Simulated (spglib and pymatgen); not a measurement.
```cif
data_N6Sb2Zn6
_chemical_formula_sum 'Zn6 Sb2 N6'
_space_group_name_H-M_alt 'Cm'
_space_group_IT_number 8
_space_group_name_Hall 'C -2y'
_cell_length_a 6.78778
_cell_length_b 6.56650
_cell_length_c 5.57659
_cell_angle_alpha 90.000
_cell_angle_beta 125.213
_cell_angle_gamma 90.000
loop_
_atom_site_label
_atom_site_type_symbol
_atom_site_symmetry_multiplicity
_atom_site_Wyckoff_symbol
_atom_site_fract_x
_atom_site_fract_y
_atom_site_fract_z
_atom_site_occupancy
Zn1 Zn 2 a 0.14266 0.50000 0.11808 1
Zn2 Zn 4 b 0.03544 0.27942 0.51983 1
Sb1 Sb 2 a 0.06051 0.00000 0.00241 1
N1 N 4 b 0.17655 0.23449 0.29988 1
N2 N 2 a 0.19872 0.50000 0.81219 1
```

Question: Do the factor-group analysis of the Γ-point phonons.

Answer: Point group m, 7 atoms in the primitive cell, 21 modes. Γ = 12A' + 9A''. Acoustic: 2A' + A''. IR active: 10A' + 8A''. Raman active: 10A' + 8A''. Silent: none. (Labels as in phonopy's character tables, standard setting.)

Coordinates from mp-1271278 of the Materials Project (computed, not measured). By spglib and pymatgen, symprec 0.01 Å.
